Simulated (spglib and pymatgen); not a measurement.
This cell was written in a non-standard basis with a shifted origin.

```
Sm2Ga2Co15
1.0
   -4.20339    -2.42683     8.21043
    4.20339    -2.42683    -4.10521
    8.40679     0.00000     0.00000
Co Ga Sm
15 2 2
Direct
  0.76143   0.62970   0.99409
  0.47288   0.05259   0.70553
  0.82206   0.20373   0.84295
  0.76143   0.62970   0.70553
  0.82206   0.20373   0.34327
  0.18432   0.47548   0.99409
  0.62402   0.90209   0.64491
  0.12370   0.90145   0.14523
  0.32174   0.20309   0.34327
  0.47288   0.55259   0.49409
  0.47288   0.55259   0.99409
  0.97288   0.55259   0.99409
  0.12370   0.90145   0.64491
  0.18432   0.47548   0.28264
  0.47288   0.05259   0.28264
  0.57941   0.94606   0.10062
  0.36635   0.15912   0.88756
  0.12242   0.40305   0.64363
  0.82334   0.70213   0.34455
```

### Question
Find the space group, the conventional cell and the occupied Wyckoff positions.

### Answer
Trigonal, point group -3m, Pearson symbol hR19; the primitive cell holds 19 atoms. Sites, in one of the equivalent choices of origin:

Space group R-3m, hexagonal axes (No. 166); a = 8.4068 Å, b = 8.4068 Å, c = 12.3156 Å, α = 90.00°, β = 90.00°, γ = 120.00°

```
atom  site  symmetry       x       y       z
----  ----  --------  ------  ------  ------
Sm      6c        3m  0.0000  0.0000  0.3505
Ga      6c        3m  0.0000  0.0000  0.1065
Co      9d      .2/m  0.5000  0.5000  0.5000
Co     18f        .2  0.0000  0.2886  0.0000
Co     18h        .m  0.0002  0.5001  0.1509
```

Coordinates from mp-1188906 of the Materials Project (computed, not measured). (spglib and pymatgen; tolerance 0.01 Å.)
